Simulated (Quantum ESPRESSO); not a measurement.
# Convergence study of shifted k-point meshes for NaF (I4mm, 2 atoms in the cell)

```yaml
crystal:
  lattice:
    - [0.00000, 2.32194, 2.32194]
    - [2.32194, 0.00000, 2.32194]
    - [2.32194, 2.32194, 0.00000]
  atoms:
    - { symbol: Na, position: [0.01077, 0.01077, 0.98923] }
    - { symbol: F, position: [0.50000, 0.50000, 0.50000] }
```

Method of the run: PBE, PseudoDojo standard norm-conserving (PBE) pseudopotentials (plane waves; Quantum ESPRESSO).

Base settings: ecutwfc = 90 Ry; occupations = smearing; smearing = fermi-dirac; degauss = 0.000734986 Ry; potentials = {Na: Na.upf, F: F.upf}; K_POINTS = automatic 8 8 8 0 0 0; conv_thr = 1e-10 Ry; mixing_beta = 0.4.

Shifted meshes do not hold Γ, so a gap read on them misses any band edge there.

Only quantities that move along the ladder and can be compared are tabulated.

The count of work is k-points × plane waves × bands × iterations; it is no time. Core times come from one kind of shared machine, to one figure; runs under 30 s give none.

The starting cell has typed, rounded lattice constants, without a prior relaxation at this level. Its lattice was rescaled by up to half a per cent. One atom was moved a little off its site on purpose. The shifted mesh does not hold Γ, so a gap read on it misses any band edge there.

```csv
K_POINTS,free energy less the last step's (meV/atom),gap on the mesh (eV),count of work / last,core time / last (rough)
automatic 2 2 2 1 1 1,-0.99,8.280,0.0027,–
automatic 3 3 3 1 1 1,-0.02,7.286,0.0075,–
automatic 4 4 4 1 1 1,0.00,6.882,0.018,–
automatic 5 5 5 1 1 1,0.00,6.683,0.036,–
automatic 6 6 6 1 1 1,0.00,6.571,0.058,0.07
automatic 7 7 7 1 1 1,0.00,6.502,0.092,0.07
automatic 8 8 8 1 1 1,0.00,6.457,0.13,0.2
automatic 10 10 10 1 1 1,0.00,6.403,0.25,0.2
automatic 12 12 12 1 1 1,0.00,6.373,0.43,0.4
automatic 14 14 14 1 1 1,0.00,6.355,0.68,0.8
automatic 16 16 16 1 1 1,0.00,6.343,1.0,1
```

Coarsest K_POINTS that holds the free energy within 0.5 meV/atom of the last step, with all finer ones: automatic 3 3 3 1 1 1, at 0.0075 of the last step's count of work; the step before is off by 0.99 meV/atom.
